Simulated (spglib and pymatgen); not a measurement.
Simulated powder pattern, Cu Kα1, λ = 1.54056 Å (kinematic, ideal powder, no thermal factors, no anomalous dispersion; the 14 strongest lines at most, above 1 %, up to 2θ = 90°):

| 2θ (°) | I/Imax (%) |
|---|---|
| 23.80 | 4.7 |
| 27.60 | 100 |
| 35.55 | 5.1 |
| 39.31 | 41 |
| 39.55 | 35 |
| 48.70 | 21 |
| 49.12 | 5.2 |
| 56.99 | 12 |
| 60.40 | 4.7 |
| 64.30 | 19 |
| 64.64 | 14 |
| 71.26 | 7.2 |
| 71.42 | 12 |
| 84.54 | 4.7 |

### Question
Which structure gives this pattern?
A. InTe5Pb4, I4/mmm (No. 139), a = b = 4.5993 Å, c = 33.1287 Å, α = β = γ = 90.00°
B. Te4Pb5Se, I4/mmm (No. 139), a = b = 4.5872 Å, c = 32.9729 Å, α = β = γ = 90.00°
C. GeTe5Pb4, R-3m, hexagonal axes (No. 166), a = b = 4.5805 Å, c = 55.5966 Å, α = β = 90.00°, γ = 120.00°
D. TePb2S, R-3m, hexagonal axes (No. 166), a = b = 4.4440 Å, c = 21.7797 Å, α = β = 90.00°, γ = 120.00°

### Answer
C, GeTe5Pb4, R-3m, hexagonal axes (No. 166), a = b = 4.5805 Å, c = 55.5966 Å, α = β = 90.00°, γ = 120.00°

Other candidates: InTe5Pb4, DFT-relaxed, Materials Project mp-1223727; Te4Pb5Se, DFT-relaxed, Materials Project mp-1217406; TePb2S, DFT-relaxed, Materials Project mp-1217283.

The structure is the DFT-relaxed one (GGA, GGA+U or r2SCAN) of Materials Project entry mp-1224514. Worked out with spglib and pymatgen to 0.01 Å.
